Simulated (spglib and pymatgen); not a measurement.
# Ca₂Hg in Pnma

Space group Pnma (No. 62); a = 7.741 Å, b = 5.007 Å, c = 9.743 Å, α = 90.00°, β = 90.00°, γ = 90.00°

| atom | site | symmetry | x | y | z |
|---|---|---|---|---|---|
| Ca | 4c | .m. | 0.0254 | 0.2500 | 0.6755 |
| Ca | 4c | .m. | 0.1506 | 0.2500 | 0.0696 |
| Hg | 4c | .m. | 0.2468 | 0.2500 | 0.3825 |

Task: Expand the sites to the full conventional cell.

Result: 12 atoms, in fractional coordinates:

| atom | x | y | z |
|---|---|---|---|
| Ca | 0.0254 | 0.2500 | 0.6755 |
| Ca | 0.4746 | 0.7500 | 0.1755 |
| Ca | 0.5254 | 0.2500 | 0.8245 |
| Ca | 0.9746 | 0.7500 | 0.3245 |
| Ca | 0.1506 | 0.2500 | 0.0696 |
| Ca | 0.3494 | 0.7500 | 0.5696 |
| Ca | 0.6506 | 0.2500 | 0.4304 |
| Ca | 0.8494 | 0.7500 | 0.9304 |
| Hg | 0.2468 | 0.2500 | 0.3825 |
| Hg | 0.2532 | 0.7500 | 0.8825 |
| Hg | 0.7468 | 0.2500 | 0.1175 |
| Hg | 0.7532 | 0.7500 | 0.6175 |

The structure is the DFT-relaxed one (GGA, GGA+U or r2SCAN) of Materials Project entry mp-1103139. Analysis: spglib and pymatgen, 0.01 Å.
